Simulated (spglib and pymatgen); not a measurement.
```
PmCd3
1.0
    6.73554     0.00000     0.00000
   -3.36777     5.83315     0.00000
    0.00000     0.00000     4.94712
Pm Cd
2 6
Direct
  0.66667   0.33333   0.25000
  0.33333   0.66667   0.75000
  0.84220   0.15780   0.75000
  0.15780   0.84220   0.25000
  0.68440   0.84220   0.25000
  0.31560   0.15780   0.75000
  0.84220   0.68440   0.75000
  0.15780   0.31560   0.25000
```

Q: Find the space group, the conventional cell and the occupied Wyckoff positions.

A: Hexagonal, point group 6/mmm, Pearson symbol hP8; the primitive cell holds 8 atoms. Sites, in one of the equivalent choices of origin:

Space group P6₃/mmc (No. 194); a = b = 6.7355 Å, c = 4.9471 Å, α = β = 90.00°, γ = 120.00°

```json
[
 {"atom": "Pm", "site": "2d", "symmetry": "-6m2", "x": "0.6667", "y": "0.3333", "z": "0.2500"},
 {"atom": "Cd", "site": "6h", "symmetry": "mm2", "x": "0.1578", "y": "0.3156", "z": "0.2500"}
]
```

The structure is the DFT-relaxed one (GGA, GGA+U or r2SCAN) of Materials Project entry mp-1186561. By spglib and pymatgen, symprec 0.01 Å.
